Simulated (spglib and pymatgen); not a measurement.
# NdNiSn in Pnma

Space group Pnma (No. 62); a = 7.4750 Å, b = 4.5774 Å, c = 7.6145 Å, α = 90.00°, β = 90.00°, γ = 90.00°

```tsv
atom	site	symmetry	x	y	z
Nd	4c	.m.	0.0212	0.2500	0.3021
Ni	4c	.m.	0.1874	0.7500	0.0824
Sn	4c	.m.	0.1856	0.2500	0.9093
```

The cell is strained by +2 % along [110]; perpendicular directions and fractional coordinates are kept.

Give the symmetry of the changed crystal and its independent sites.

Monoclinic, point group 2/m (order 4, from 8), Pearson symbol mP12. (No energy is implied.) Sites in one of the equivalent settings:

Space group P2₁/c (No. 14); a = 4.603 Å, b = 7.614 Å, c = 7.584 Å, α = γ = 90.00°, β = 91.01°

```
atom  site  symmetry       x       y       z
----  ----  --------  ------  ------  ------
Nd      4e         1  0.7500  0.3021  0.0212
Ni      4e         1  0.2500  0.0824  0.1874
Sn      4e         1  0.2500  0.4093  0.3144
```

Structure: Materials Project mp-20490, relaxed with DFT. (spglib and pymatgen; tolerance 0.01 Å.)
